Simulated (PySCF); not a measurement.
PySCF input (TPSS/def2-TZVPD):

```python
from pyscf import gto, scf, dft

mol = gto.M(
    atom='''
    Al    0.14693981    0.02900004    0.04566136
    H    -0.74395545   -1.40050870   -0.20653710
    H    -1.16626205    1.02350812   -0.38706056
    ''',
    basis='def2-tzvpd',
    charge=-1,
    spin=0,
    verbose=4,
)

mf = dft.RKS(mol, xc='tpss').density_fit(auxbasis='def2-universal-jkfit')
mf.grids.level = 3
mf.conv_tol = 1e-9
mf.max_cycle = 100
mf.max_memory = 1500
mf.kernel()
if not mf.converged:
    mf = mf.newton()
    mf.kernel(mf.make_rdm1())
mf.analyze()
```

End of the output:

```
Extra cycle  E= -243.622941537558  delta_E= 2.5e-12  |g|= 7.71e-07  |ddm|= 1.66e-05
converged SCF energy = -243.622941537558
**** SCF Summaries ****
Total Energy =                        -243.622941537557949
Nuclear Repulsion Energy =               8.292717116829746
One-electron Energy =                 -358.071713797416919
Two-electron Energy =                  106.156055143029221
Two-electron Coulomb Energy =          125.667091184596458
DFT Exchange-Correlation Energy =      -19.511036041567234
HOMO-LUMO gap [eV] =                     1.650793032808365
**** MO energy ****
MO #1   energy= -55.3881098879993  occ= 2
MO #2   energy= -3.75140234086864  occ= 2
MO #3   energy= -2.32538603212905  occ= 2
MO #4   energy= -2.3182050994863   occ= 2
MO #5   energy= -2.31615584690774  occ= 2
MO #6   energy= -0.139407104047271 occ= 2
MO #7   energy= -0.0363163200114585 occ= 2
MO #8   energy= 0.0457522652078897 occ= 2
MO #9   energy= 0.106417790719712  occ= 0
MO #10  energy= 0.143331951793957  occ= 0
MO #11  energy= 0.175572389125005  occ= 0
MO #12  energy= 0.192886744352886  occ= 0
MO #13  energy= 0.199214017165921  occ= 0
MO #14  energy= 0.20009531056089   occ= 0
MO #15  energy= 0.200782239132772  occ= 0
MO #16  energy= 0.23183855787606   occ= 0
MO #17  energy= 0.248054889991227  occ= 0
MO #18  energy= 0.2924951211159    occ= 0
MO #19  energy= 0.305102845930032  occ= 0
MO #20  energy= 0.358751801061662  occ= 0
MO #21  energy= 0.360579341633447  occ= 0
MO #22  energy= 0.367117528406047  occ= 0
MO #23  energy= 0.397890943333248  occ= 0
MO #24  energy= 0.413637831821039  occ= 0
MO #25  energy= 0.418551104224071  occ= 0
MO #26  energy= 0.442613185383875  occ= 0
MO #27  energy= 0.456375882520879  occ= 0
MO #28  energy= 0.457855782576875  occ= 0
MO #29  energy= 0.463516795535886  occ= 0
MO #30  energy= 0.506043338217635  occ= 0
MO #31  energy= 0.622101864720326  occ= 0
MO #32  energy= 0.637074931123768  occ= 0
MO #33  energy= 0.69424916692168   occ= 0
MO #34  energy= 0.699816642243347  occ= 0
MO #35  energy= 0.948261161058833  occ= 0
MO #36  energy= 0.975021902488681  occ= 0
MO #37  energy= 0.976253968139866  occ= 0
MO #38  energy= 0.977977278907607  occ= 0
MO #39  energy= 0.99857651298441   occ= 0
MO #40  energy= 1.01647226248183   occ= 0
MO #41  energy= 1.03432890450158   occ= 0
MO #42  energy= 1.04653040269488   occ= 0
MO #43  energy= 1.04796947553423   occ= 0
MO #44  energy= 1.0653580790991    occ= 0
MO #45  energy= 1.14975933466383   occ= 0
MO #46  energy= 1.1777365681128    occ= 0
MO #47  energy= 1.92820005311879   occ= 0
MO #48  energy= 1.95579233432998   occ= 0
MO #49  energy= 2.0413233779592    occ= 0
MO #50  energy= 2.07462038629612   occ= 0
MO #51  energy= 2.10594062699095   occ= 0
MO #52  energy= 2.19365040486482   occ= 0
MO #53  energy= 2.19456934354351   occ= 0
MO #54  energy= 2.45729438381213   occ= 0
MO #55  energy= 2.63928883377927   occ= 0
MO #56  energy= 3.04809981105067   occ= 0
MO #57  energy= 3.06990645585535   occ= 0
MO #58  energy= 7.01824677267839   occ= 0
MO #59  energy= 9.28427999792882   occ= 0
MO #60  energy= 9.48678755646732   occ= 0
MO #61  energy= 9.52863997309656   occ= 0
 ** Mulliken pop on meta-lowdin orthogonal AOs  **
 ** Mulliken pop  **
pop of  0 Al 1s           1.99999
pop of  0 Al 2s           1.99975
pop of  0 Al 3s           1.58290
pop of  0 Al 4s           0.02571
pop of  0 Al 5s           0.00376
pop of  0 Al 6s           0.00843
pop of  0 Al 2px          1.99983
pop of  0 Al 2py          1.99982
pop of  0 Al 2pz          1.99975
pop of  0 Al 3px          1.07553
pop of  0 Al 3py          0.70217
pop of  0 Al 3pz          0.10571
pop of  0 Al 4px          0.01657
pop of  0 Al 4py          0.00110
pop of  0 Al 4pz          0.00166
pop of  0 Al 5px          0.00757
pop of  0 Al 5py          0.00044
pop of  0 Al 5pz          0.00074
pop of  0 Al 6px          0.00067
pop of  0 Al 6py          0.00035
pop of  0 Al 6pz          0.00010
pop of  0 Al 3dxy         0.00888
pop of  0 Al 3dyz         0.00085
pop of  0 Al 3dz^2        0.01026
pop of  0 Al 3dxz         0.00342
pop of  0 Al 3dx2-y2      0.00146
pop of  0 Al 4dxy         0.00047
pop of  0 Al 4dyz         0.00004
pop of  0 Al 4dz^2        0.00004
pop of  0 Al 4dxz         0.00002
pop of  0 Al 4dx2-y2      0.00008
pop of  0 Al 5dxy         0.00003
pop of  0 Al 5dyz         0.00001
pop of  0 Al 5dz^2        0.00159
pop of  0 Al 5dxz         0.00035
pop of  0 Al 5dx2-y2      0.00026
pop of  0 Al 4f-3         0.00014
pop of  0 Al 4f-2         0.00008
pop of  0 Al 4f-1         0.00008
pop of  0 Al 4f+0         0.00005
pop of  0 Al 4f+1         0.00005
pop of  0 Al 4f+2         0.00003
pop of  0 Al 4f+3         0.00014
pop of  1 H 1s            1.21157
pop of  1 H 2s            0.00101
pop of  1 H 3s            0.00163
pop of  1 H 2px           0.00059
pop of  1 H 2py           0.00066
pop of  1 H 2pz           0.00005
pop of  1 H 3px           0.00131
pop of  1 H 3py           0.00261
pop of  1 H 3pz           0.00011
pop of  2 H 1s            1.21157
pop of  2 H 2s            0.00101
pop of  2 H 3s            0.00163
pop of  2 H 2px           0.00097
pop of  2 H 2py           0.00023
pop of  2 H 2pz           0.00010
pop of  2 H 3px           0.00258
pop of  2 H 3py           0.00118
pop of  2 H 3pz           0.00028
 ** Mulliken atomic charges  **
charge of    0Al =     -0.56089
charge of    1H =     -0.21955
charge of    2H =     -0.21955

WARN: System has nonzero charge -1; the dipole moment is origin-dependent.
Location of origin: [0. 0. 0.]

Dipole moment(X, Y, Z, Debye): -0.75661, -0.14933, -0.23511
```
